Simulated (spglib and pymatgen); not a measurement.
## Y(TiGa$_{2}$)$_{2}$ in I4/mmm

Space group I4/mmm (No. 139); a = 6.727 Å, b = 6.727 Å, c = 5.434 Å, α = 90.00°, β = 90.00°, γ = 90.00°

```csv
atom,site,symmetry,x,y,z
Y,2a,4/mmm,0.0000,0.0000,0.0000
Ti,4d,-4m2,0.0000,0.5000,0.2500
Ga,8h,m.2m,0.3035,0.3035,0.0000
```

In the conventional cell, repeated periodically, the Ti atom at (0.0000, 0.5000, 0.2500) of the first cell is replaced by Sc; no atom relaxes.

Problem. Give the symmetry of the changed crystal and its independent sites.

Solution. Tetragonal, point group -42m (order 8, from 16), Pearson symbol tP14. Geometry alone; nothing is said of energy. Sites in one of the equivalent settings:

Space group P-4m2 (No. 115); a = 6.7273 Å, b = 6.7273 Å, c = 5.4336 Å, α = 90.00°, β = 90.00°, γ = 90.00°

```tsv
atom	site	symmetry	x	y	z
Y	2g	2mm.	0.0000	0.5000	0.2500
Sc	1b	-4m2	0.5000	0.5000	0.0000
Ti	1c	-4m2	0.5000	0.5000	0.5000
Ga	8l	1	0.3035	0.1965	0.2500
Ti	1d	-4m2	0.0000	0.0000	0.5000
Ti	1a	-4m2	0.0000	0.0000	0.0000
```

Structure: Materials Project mp-11445, relaxed with DFT. Worked out with spglib and pymatgen to 0.01 Å.
